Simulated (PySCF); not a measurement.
Gas-phase reaction: SiH4 + C3H4 (propyne) = CH3SiH3 + C2H2 (acetylene)

Energies from PySCF, thermal terms from the rigid-rotor harmonic-oscillator model, ideal gas at 1 bar. † marks an energy on the PBE0/def2-TZVP geometry and frequencies; other levels use their own. 6-31G* has spherical d functions here. All species are closed-shell singlets. B3LYP is the form with VWN-RPA correlation.

B3LYP/def2-TZVP† gives ΔH°(298 K) = -6 kJ.

Q: What do ωB97M-V/def2-TZVP†, PBE/def2-TZVP†, B3LYP/6-31G* give?

A: ωB97M-V/def2-TZVP†: -13 kJ; PBE/def2-TZVP†: -5 kJ; B3LYP/6-31G*: 4 kJ. For scale, ΔH°(298 K) is -6 kJ at this level, -13 kJ at ωB97M-V/def2-TZVP†, and runs from -13 to 58 kJ over the 20 levels computed.
